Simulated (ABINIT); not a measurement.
ABINIT 10.0.3, DFT, PBE, plane waves, JTH v2.0 PBE PAW: KZrO3, atoms displaced (from the phase in space group 221, mp-1184950) (O3KZr), 5 atoms. Basis and mesh were picked for this test and aren't claimed converged.

| Quantity | Value |
|---|---|
| cell | 4.24, 4.24, 4.24 Å; 90, 90, 90° |
| distance to the nearest atom | 2.05 to 2.95 Å |
| task | scf |
| ecut | 17.5 Ha |
| pawecutdg | 35 Ha |
| nband | 24 |
| k mesh (ngkpt) | 4×4×4 |
| shiftk | 0×0×0 |
| nstep | 100 |
| tolvrs | 1e-09 |
| occopt | 7 |
| tsmear | 0.002 Ha |
| diemac | 12 |
| prtwf | 0 |
| prtden | 0 |
| iscf | 17 (default) |
| npulayit | 7 (default) |
| diemix | 0.7 (default) |
| dielng | 1.07748 (default) |
| kptopt | 1 (default) |
| k-points after symmetry | 36 |
| bands | 24 |
| symmetry operations | 1 |

Settings of this run: paral_kgb = 1, np_spkpt = 2, npband = 1, npfft = 1, bandpp = 24, wfoptalg = 111, nline = 6, istwfk = *1, rmm_diis = 0; 2 ranks.

| iteration | deltaE (Ha) | residm | nres2 |
|---|---|---|---|
| 1 | -1.227E+02 | 6.309E-02 | 3.777E+00 |
| 2 | -7.637E-01 | 1.448E+01 | 8.303E+01 |
| 3 | -1.327E+00 | 9.963E-03 | 3.255E+01 |
| 4 | 2.210E+00 | 9.291E-01 | 1.421E+02 |
| 5 | -5.074E-01 | 3.432E+00 | 1.482E+02 |
| 6 | -1.720E+00 | 2.918E-03 | 2.748E+01 |
| 7 | 5.633E-01 | 8.176E-01 | 3.208E+01 |
| 8 | 4.207E-01 | 1.275E+01 | 7.407E+01 |
| 9 | -9.234E-01 | 2.254E-03 | 1.371E+01 |
| 10 | 2.206E+00 | 4.960E+01 | 2.090E+02 |
| 11 | -3.758E-01 | 5.644E+01 | 5.732E+01 |
| 12 | 4.390E-02 | 7.424E+01 | 1.027E+02 |
| 13 | -1.823E+00 | 7.168E-01 | 5.377E+00 |
| 14 | 7.633E-01 | 5.989E+01 | 1.462E+01 |
| … | … | … | … |
| 51 | 1.671E+00 | 2.400E+01 | 6.267E+01 |
| 52 | -1.681E+00 | 3.503E+00 | 2.810E-01 |
| 53 | -3.083E-03 | 3.533E+01 | 1.652E-01 |
| 54 | 3.048E-01 | 5.811E+00 | 4.791E+00 |
| 55 | -2.250E-01 | 1.006E+01 | 3.393E-01 |
| 56 | -8.113E-02 | 2.594E+01 | 1.572E-01 |
| 57 | 1.641E+00 | 4.917E+01 | 6.219E+01 |
| 58 | -1.564E+00 | 6.952E+01 | 3.173E-01 |
| … | … | … | … |
| 93 | 2.565E-01 | 1.141E+01 | 6.242E+01 |
| 94 | -1.669E+00 | 1.318E+01 | 5.181E-01 |
| 95 | -1.082E-03 | 2.721E+01 | 2.331E+00 |
| 96 | 6.293E-01 | 3.702E+01 | 1.189E+01 |
| 97 | -6.134E-01 | 7.712E+01 | 5.412E-01 |
| 98 | -5.184E-02 | 2.055E+01 | 4.438E-01 |
| 99 | 1.236E+00 | 7.210E+01 | 3.664E+01 |
| 100 | -1.231E+00 | 2.880E+01 | 6.391E-01 |

It was not converged within nstep = 100 iterations.

Q: What should be changed so that self-consistency is reached?

A: One answer among several that fit: wfoptalg = 114, istwfk = set by the k-point (default) (17 SCF iterations), all else kept. Counts are of single runs.
